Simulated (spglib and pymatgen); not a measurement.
Space group C2 (No. 5); a = 5.739 Å, b = 3.302 Å, c = 4.648 Å, α = 90.00°, β = 95.32°, γ = 90.00°

```csv
atom,site,symmetry,x,y,z
Fe,2a,2,0.0000,0.9688,0.0000
H,4c,1,0.2057,0.3748,0.4270
O,4c,1,0.1913,0.4614,0.2244
```

Q: Expand the sites to the full conventional cell.

A: 10 atoms, in fractional coordinates:

| atom | x | y | z |
|---|---|---|---|
| Fe | 0.0000 | 0.9688 | 0.0000 |
| Fe | 0.5000 | 0.4688 | 0.0000 |
| H | 0.2057 | 0.3748 | 0.4270 |
| H | 0.2943 | 0.8748 | 0.5730 |
| H | 0.7057 | 0.8748 | 0.4270 |
| H | 0.7943 | 0.3748 | 0.5730 |
| O | 0.1913 | 0.4614 | 0.2244 |
| O | 0.3087 | 0.9614 | 0.7756 |
| O | 0.6913 | 0.9614 | 0.2244 |
| O | 0.8087 | 0.4614 | 0.7756 |

Coordinates from mp-626689 of the Materials Project (computed, not measured). Analysis: spglib and pymatgen, 0.01 Å.
